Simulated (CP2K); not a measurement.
Band structure of Y3Mg (P1, 4 atoms in the cell).

```xyz
4
Lattice="3.5364 0.0000 0.0000 -1.7682 3.0626 0.0000 0.0000 0.0000 11.4713" Properties=species:S:1:pos:R:3 pbc="T T T"
Y      0.0037     0.0014     5.7161
Y      0.0159     2.0304     2.8416
Y     -0.0154     2.0663     8.6242
Mg    -0.0042    -0.0146     0.0251
```

Computed with PBEsol, GPW, DZVP-MOLOPT-SR-GTH basis, GTH-PBE potentials (GTH_POTENTIALS) (CP2K).

Settings: CUTOFF = 1000 Ry; REL_CUTOFF = 40 Ry; SMEAR/METHOD = FERMI_DIRAC; ELECTRONIC_TEMPERATURE = 1160.45 K; KPOINTS/SCHEME = MONKHORST-PACK 6 6 2; GAMMA_CENTERED = T; XC_FUNCTIONAL = PBE:PBESOL; Y/BASIS_SET = DZVP-MOLOPT-SR-GTH-q11; Y/POTENTIAL = GTH-PBE-q11; Mg/BASIS_SET = DZVP-MOLOPT-SR-GTH-q10; Mg/POTENTIAL = GTH-PBE-q10; METHOD = GPW; EPS_DEFAULT = 1e-11; EXTRAPOLATION = USE_GUESS.

The starting cell comes from a database of computed structures (which also holds hypothetical and non-ambient phases and stackings), without a prior relaxation at this level. Its atoms were displaced at random from the sites of space group no. 187. Values carry the incompleteness of an atom-centred basis. The potentials were made for another functional than the one used.

Levels in eV from the Fermi level, bands 19 to 24:
```json
[
 {"point": "Γ", "19": "-3.65", "20": "-1.89", "21": "0.02", "22": "0.79", "23": "1.41", "24": "1.86"},
 {"point": "M", "19": "-1.61", "20": "-1.17", "21": "-0.53", "22": "-0.46", "23": "0.16", "24": "0.27"},
 {"point": "K", "19": "-0.50", "20": "-0.49", "21": "-0.45", "22": "-0.37", "23": "0.09", "24": "0.10"},
 {"point": "A", "19": "-2.55", "20": "-2.39", "21": "-0.10", "22": "0.76", "23": "1.49", "24": "1.87"},
 {"point": "L", "19": "-1.56", "20": "-1.34", "21": "-0.49", "22": "-0.37", "23": "-0.17", "24": "0.54"},
 {"point": "H", "19": "-0.50", "20": "-0.44", "21": "-0.39", "22": "-0.36", "23": "-0.14", "24": "0.17"}
]
```

Bands cross the Fermi level along this path, so the cell is metallic at this level.

Higher empty bands are left out: an atom-centred basis made for the valence describes them poorly.
